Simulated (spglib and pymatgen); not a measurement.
```cif
data_Al4Br16Cs4
_chemical_formula_sum 'Cs4 Al4 Br16'
_space_group_name_H-M_alt 'Pnma'
_space_group_IT_number 62
_space_group_name_Hall '-P 2ac 2n'
_cell_length_a 12.25044
_cell_length_b 7.57379
_cell_length_c 10.00449
_cell_angle_alpha 90.000
_cell_angle_beta 90.000
_cell_angle_gamma 90.000
loop_
_atom_site_label
_atom_site_type_symbol
_atom_site_symmetry_multiplicity
_atom_site_Wyckoff_symbol
_atom_site_fract_x
_atom_site_fract_y
_atom_site_fract_z
_atom_site_occupancy
Cs1 Cs 4 c 0.18116 0.25000 0.16905 1
Al1 Al 4 c 0.07195 0.25000 0.69401 1
Br1 Br 8 d 0.08318 0.00472 0.83135 1
Br2 Br 4 c 0.09104 0.75000 0.41952 1
Br3 Br 4 c 0.22050 0.25000 0.55293 1
```

Treat the ions as point charges Cs +1, Al +3, Br -1: what are the Madelung potentials and the lattice sum per formula unit?

Ewald energy -56.65 eV per CsAlBr4 (-5466 kJ/mol). Potentials: Cs (4c) -7.30 V, Al (4c) -22.41 V, Br (8d) 9.29 V, Br (4c at 0.091, 0.750, 0.420) 10.59 V, Br (4c at 0.221, 0.250, 0.553) 9.59 V (zero of potential: the cell average). This is the point-charge term alone, without repulsion, polarisation or covalency.

The structure is the DFT-relaxed one (GGA, GGA+U or r2SCAN) of Materials Project entry mp-29103. By spglib and pymatgen, symprec 0.01 Å.
